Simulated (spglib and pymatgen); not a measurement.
Space group I4mm (No. 107); a = 4.0366 Å, b = 4.0366 Å, c = 20.7071 Å, α = 90.00°, β = 90.00°, γ = 90.00°

```
atom  site  symmetry       x       y       z
----  ----  --------  ------  ------  ------
Sr      2a       4mm  0.0000  0.0000  0.6860
Sr      2a       4mm  0.0000  0.0000  0.3205
Sr      2a       4mm  0.0000  0.0000  0.4872
Fe      2a       4mm  0.0000  0.0000  0.8962
Mo      2a       4mm  0.0000  0.0000  0.0968
O       2a       4mm  0.0000  0.0000  0.8010
O       2a       4mm  0.0000  0.0000  0.1927
O       4b      2mm.  0.0000  0.5000  0.4065
O       4b      2mm.  0.0000  0.5000  0.0998
O       2a       4mm  0.0000  0.0000  0.0070
```

### Question
Decompose the zone-centre vibrations into irreducible representations and say which are IR or Raman active.

### Answer
Point group 4mm, 12 atoms in the primitive cell, 36 modes. Γ = 10A1 + 2B1 + 12E. Acoustic: A1 + E. IR active: 9A1 + 11E. Raman active: 9A1 + 2B1 + 11E. Silent: none. (Labels as in phonopy's character tables, standard setting.)

Coordinates from mp-1218421 of the Materials Project (computed, not measured). (spglib and pymatgen; tolerance 0.01 Å.)
